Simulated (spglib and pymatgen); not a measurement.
# Tb₃CuGeSe₇ in P6₃

Space group P6₃ (No. 173); a = b = 10.3799 Å, c = 6.1040 Å, α = β = 90.00°, γ = 120.00°

| atom | site | symmetry | x | y | z |
|---|---|---|---|---|---|
| Tb | 6c | 1 | 0.3556 | 0.2208 | 0.2563 |
| Cu | 2a | 3.. | 0.0000 | 0.0000 | 0.2077 |
| Ge | 2b | 3.. | 0.3333 | 0.6667 | 0.3388 |
| Se | 6c | 1 | 0.1013 | 0.2617 | 0.2254 |
| Se | 2b | 3.. | 0.6667 | 0.3333 | 0.4518 |
| Se | 6c | 1 | 0.5181 | 0.0932 | 0.0046 |

The cell is strained by +3 % along [110]; perpendicular directions and fractional coordinates are kept.

Task: Which space group has the crystal after this change?

Result: Monoclinic, point group 2 (order 2, from 6), Pearson symbol mP24. (No energy is implied.) Sites in one of the equivalent settings:

Space group P2₁ (No. 4); a = c = 10.459 Å, b = 6.104 Å, α = γ = 90.00°, β = 118.52°

```
atom  site  symmetry       x       y       z
----  ----  --------  ------  ------  ------
Tb      2a         1  0.2208  0.2437  0.8652
Tb      2a         1  0.3556  0.7437  0.2208
Tb      2a         1  0.1348  0.2437  0.3556
Cu      2a         1  0.0000  0.2923  0.0000
Ge      2a         1  0.6667  0.1612  0.3333
Se      2a         1  0.2617  0.2746  0.1604
Se      2a         1  0.1013  0.7746  0.2617
Se      2a         1  0.8396  0.2746  0.1013
Se      2a         1  0.3333  0.0482  0.6667
Se      2a         1  0.5181  0.9954  0.0932
Se      2a         1  0.4249  0.4954  0.5181
Se      2a         1  0.0932  0.4954  0.5751
```

Coordinates from mp-567428 of the Materials Project (computed, not measured). Worked out with spglib and pymatgen to 0.01 Å.
